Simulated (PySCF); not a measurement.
Gas-phase reaction: Ge(OH)₄ + S₂ → GeH₃ + 2 SO₂ + H

Energies from PySCF, thermal terms from the rigid-rotor harmonic-oscillator model, ideal gas at 1 bar. † marks an energy on the PBE0/def2-TZVP geometry and frequencies; other levels use their own. MP2 freezes the core. 6-31G* has spherical d functions here. Open shells (unrestricted): S₂ (multiplicity 3), GeH₃ (multiplicity 2), H (multiplicity 2); the rest are closed-shell singlets. B3LYP is the form with VWN-RPA correlation. Ge: all electrons, no relativistic terms. Ge(OH)₄, GeH₃: computed as isolated molecules; such fragments, hydroxides, amides, oligomers or adducts are transient or little studied in the gas. MP2 isn't extrapolated to the basis-set limit; its ΔH°(298 K) is 865.7 kJ in def2-SVP and 733.8 kJ in def2-TZVPP. The harmonic model lacks anharmonicity and excited electronic states, which grow with temperature; levels with a mode under 35 cm⁻¹ are left out. Internal rotation in Ge(OH)₄ is treated as a harmonic vibration of one conformer, which makes the entropy rough.

```tsv
level	ΔE electronic, kJ	ΔH°(298 K), kJ	ΔS°(298 K), J/K	ΔG°(800 K), kJ
B3LYP/6-31G*	825	771	262	565
M06-2X/def2-TZVP†	882	827	260	624
MP2/def2-TZVPP†	788	734	260	530
PBE0/def2-QZVP†	780	726	260	522
r2SCAN/def2-TZVP†	767	713	260	509
LDA/def2-TZVP†	769	715	260	511
ωB97M-V/def2-TZVP†	780	725	260	522
```
ΔH° is lowest at r2SCAN/def2-TZVP† and highest at M06-2X/def2-TZVP†. No reference value is set beside these.
